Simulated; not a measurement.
Input and output of a relaxation of the atoms for Hf (P1, 4 atoms in the cell).

Method of the run: PBE (plane waves, PAW).

The change in words: atoms moved at random; scf.convergence.dr2_threshold: default (1e-07 eV) → 0.001 eV; relax: default → atoms; relax.f_tol: default → 0.03 eV/Å. Reference geometry:
```yaml
crystal:
  lattice:
    - [3.12075, 0.00000, 0.00000]
    - [-1.56037, 2.70264, 0.00000]
    - [0.00000, 0.00000, 10.04102]
  atoms:
    - { symbol: Hf, position: [0.00000, 0.00000, 0.00000] }
    - { symbol: Hf, position: [0.00000, 0.00000, 0.50000] }
    - { symbol: Hf, position: [0.33333, 0.66667, 0.25000] }
    - { symbol: Hf, position: [0.66667, 0.33333, 0.75000] }
```

Reference input (self-consistent single point, DFT, PBE, plane waves, default PAW files): basis.ecutwfc = 420 eV; kpoints.mp_grid.grid = 8 8 3; hamiltonian.xc = pbe; hamiltonian.pseudopotentials = {kind: paw} (the program's default PAW files); scf.occupations.method = cold; scf.occupations.width = 0.1 eV. This run's input differs from it in these lines:

Input for the program:
```diff
@@ -7,6 +7,6 @@
   atoms:
-    - { symbol: Hf, position_ang: [0.00000000, 0.00000000, 0.00000000] }
-    - { symbol: Hf, position_ang: [0.00000000, 0.00000000, 5.02051100] }
-    - { symbol: Hf, position_ang: [-0.00000156, 1.80176423, 2.51025550] }
-    - { symbol: Hf, position_ang: [1.56037456, 0.90088077, 7.53076650] }
+    - { symbol: Hf, position_ang: [0.03499136, 0.08298471, -0.10257908] }
+    - { symbol: Hf, position_ang: [-0.02459616, -0.01652127, 5.07710220] }
+    - { symbol: Hf, position_ang: [-0.05534955, 1.80023724, 2.57548198] }
+    - { symbol: Hf, position_ang: [1.60532735, 0.83594431, 7.51152790] }
 basis:
@@ -20,2 +20,5 @@
   occupations: { method: cold, width: 0.1 }
+  convergence: { dr2_threshold: 1.0e-03 eV }
+relax:
+  f_tol: 0.03
 output:
```

The program printed (abridged):

```
   [... SCF lines of the steps left out ...]
relax step   1: F+E_penalty+E_count = -62885.00242030 eV  Δ(F+E_penalty+E_count) = +0.000e0 eV  max|allowed force component| = 7.536e-1 eV/Å  Δτ_max = 0.0000 Å  (5 SCF iters, accepted)
relax step   2: F+E_penalty+E_count = -62885.02164787 eV  Δ(F+E_penalty+E_count) = -1.923e-2 eV  max|allowed force component| = 7.278e-1 eV/Å  Δτ_max = 0.1969 Å  (6 SCF iters, accepted)
relax step   3: F+E_penalty+E_count = -62885.08777231 eV  Δ(F+E_penalty+E_count) = -6.612e-2 eV  max|allowed force component| = 1.922e-2 eV/Å  Δτ_max = 0.0846 Å  (5 SCF iters, accepted)
solved again in the potential of the output density, not every published eigenvalue holds within its bar: 3077 eigenvalues moved, the lowest at band 0 …
Stability not checked (fill_not_monotonic)
Free energy (F): -62885.087772 eV
Internal energy: -62885.079205 eV  (E = F + TS)
E sigma→0 (E₀):  -62885.084916 eV
Entropy (-TS):   -0.008568 eV (-2.142 meV/atom)
Fermi energy:    21.042670 eV
--- Forces (eV/Å), atoms counted from 1 ---
  atom   1  Hf    -0.00282840    -0.00673615    -0.00203839
   [... lines left out ...]
  atoms:
    - { symbol: Hf, position: [0.0014488407978283688, 0.0016045861877153618, -9.453208396459669e-5] }
    - { symbol: Hf, position: [-0.0014456267694543247, -0.0013937418149493014, 0.5000615783411955] }
    - { symbol: Hf, position: [0.3317091046971949, 0.6683271749871214, 0.25025298862253675] }
    - { symbol: Hf, position: [0.6682876794243917, 0.3314619769400337, 0.7497799651202325] }
```

The run converged. 

Summary of the result:
```
Property                                                  Value
-----------------------------------------------  --------------
Free energy E − TS (on the zero of these files)  -62885.0878 eV
Fermi level (on the code's own zero)                   21.04 eV
Pressure                                               8.24 GPa
Largest force (vector length)                        0.022 eV/Å
Relaxation steps                                              3
```

The starting cell was generated: these elements placed on a structure prototype, without a prior relaxation; it need not be a known phase or ordering of this composition. Its lattice was rescaled by a random factor within 2.5 % of one. For this run, on top of that: atoms moved at random. The program's pressure includes its estimate of the finite-basis (Pulay) stress.

Cost on one core of a shared machine: roughly 2 min.
